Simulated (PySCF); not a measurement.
Gas-phase reaction: 2 Ge3H8 + 3 F2 + H2 → 6 GeH3F

Energies from PySCF, thermal terms from the rigid-rotor harmonic-oscillator model, ideal gas at 1 bar. † marks an energy on the PBE0/def2-TZVP geometry and frequencies; other levels use their own. MP2 and CCSD(T) freeze the core. 6-31G* has spherical d functions here. All species are closed-shell singlets. B3LYP is the form with VWN-RPA correlation. Ge: all electrons, no relativistic terms. MP2 isn't extrapolated to the basis-set limit; its ΔH°(298 K) is -1865.4 kJ in def2-SVP and -1885.8 kJ in def2-TZVPP. CCSD(T) isn't extrapolated to the basis-set limit. The harmonic model lacks anharmonicity and excited electronic states, which grow with temperature; levels with a mode under 35 cm⁻¹ are left out. Internal rotation in Ge3H8 is treated as a harmonic vibration of one conformer, which makes the entropy rough.

ΔH° and ΔS° at 298 K: B3LYP/def2-TZVP† -1804 kJ, 3 J/K; CCSD(T)/def2-SVP† -1769 kJ, 3 J/K; HF/6-31G* -1938 kJ, 5 J/K; M06-2X/def2-TZVP† -1949 kJ, 3 J/K; MP2/def2-SVP† -1865 kJ, 3 J/K; MP2/def2-TZVPP† -1886 kJ, 3 J/K.

Q: With the heat capacities included, give log10 K (1 bar) at 600, 800, 1600, 2000, 2500 K from B3LYP/def2-TZVP†, CCSD(T)/def2-SVP†, HF/6-31G*, M06-2X/def2-TZVP†, MP2/def2-SVP†, MP2/def2-TZVPP†.

A: 
```
T (K)  B3LYP/def2-TZVP†  CCSD(T)/def2-SVP†  HF/6-31G*  M06-2X/def2-TZVP†  MP2/def2-SVP†  MP2/def2-TZVPP†
-----  ----------------  -----------------  ---------  -----------------  -------------  ---------------
600               156.6              153.6      168.4              169.3          162.0            163.8
800               117.0              114.7      125.8              126.5          121.0            122.3
1600               57.2               56.0       61.6               61.9           59.2             59.8
2000               45.1               44.2       48.6               48.9           46.7             47.2
2500               35.4               34.7       38.2               38.5           36.7             37.1
```
